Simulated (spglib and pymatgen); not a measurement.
Space group P-3m1 (No. 164); a = 6.4093 Å, b = 6.4093 Å, c = 4.8683 Å, α = 90.00°, β = 90.00°, γ = 120.00°

```
atom  site  symmetry       x       y       z
----  ----  --------  ------  ------  ------
Cs      2d       3m.  0.6667  0.3333  0.3020
Nb      1a      -3m.  0.0000  0.0000  0.0000
F       6i       .m.  0.1554  0.3107  0.2122
```

Which lines does a powder of this crystal give with Cu Kα radiation (λ = 1.54184 Å)?

Simulated powder pattern, Cu Kα, λ = 1.54184 Å (kinematic, ideal powder, no thermal factors, no anomalous dispersion; the 30 strongest lines at most, above 1 %, up to 2θ = 90°):

| 2θ (°) | d (Å) | I/Imax (%) | hkl |
|---|---|---|---|
| 24.32 | 3.660 | 100 | (1 0 -1 1)+(0 1 -1 1) |
| 27.84 | 3.205 | 65 | (1 1 -2 0) |
| 32.26 | 2.775 | 3.9 | (2 0 -2 0) |
| 36.93 | 2.434 | 4.7 | (0002) |
| 37.29 | 2.411 | 66 | (0 2 -2 1)+(2 0 -2 1) |
| 40.46 | 2.229 | 25 | (0 1 -1 2)+(1 0 -1 2) |
| 46.87 | 1.938 | 1.9 | (1 1 -2 2) |
| 47.17 | 1.927 | 29 | (2 1 -3 1)+(1 2 -3 1) |
| 49.25 | 1.850 | 13 | (3 0 -3 0) |
| 49.83 | 1.830 | 18 | (2 0 -2 2)+(0 2 -2 2) |
| 56.73 | 1.623 | 1.7 | (0003) |
| 57.52 | 1.602 | 17 | (2 2 -4 0) |
| 58.04 | 1.589 | 20 | (1 2 -3 2)+(2 1 -3 2) |
| 59.33 | 1.558 | 1.8 | (1 0 -1 3)+(0 1 -1 3) |
| 63.37 | 1.468 | 14 | (1 3 -4 1)+(3 1 -4 1) |
| 64.35 | 1.448 | 13 | (1 1 -2 3) |
| 66.78 | 1.401 | 3.7 | (2 0 -2 3)+(0 2 -2 3) |
| 70.34 | 1.338 | 3.2 | (2 2 -4 2) |
| 70.58 | 1.335 | 8.6 | (4 0 -4 1)+(0 4 -4 1) |
| 72.67 | 1.301 | 8.8 | (3 1 -4 2)+(1 3 -4 2) |
| 73.83 | 1.284 | 1.6 | (2 1 -3 3)+(1 2 -3 3) |
| 77.48 | 1.232 | 8.7 | (3 2 -5 1)+(2 3 -5 1) |
| 78.38 | 1.220 | 7.4 | (3 0 -3 3)+(0 3 -3 3) |
| 79.06 | 1.211 | 7.2 | (4 1 -5 0) |
| 79.51 | 1.206 | 4.3 | (0 4 -4 2)+(4 0 -4 2) |
| 80.85 | 1.189 | 3.8 | (1 0 -1 4)+(0 1 -1 4) |
| 85.09 | 1.140 | 3.7 | (2 2 -4 3) |
| 86.19 | 1.128 | 5.0 | (2 3 -5 2)+(3 2 -5 2) |
| 87.30 | 1.117 | 1.4 | (1 3 -4 3)+(3 1 -4 3) |
| 87.52 | 1.115 | 1.4 | (0 2 -2 4)+(2 0 -2 4) |

Coordinates from mp-8995 of the Materials Project (computed, not measured). (spglib and pymatgen; tolerance 0.01 Å.)
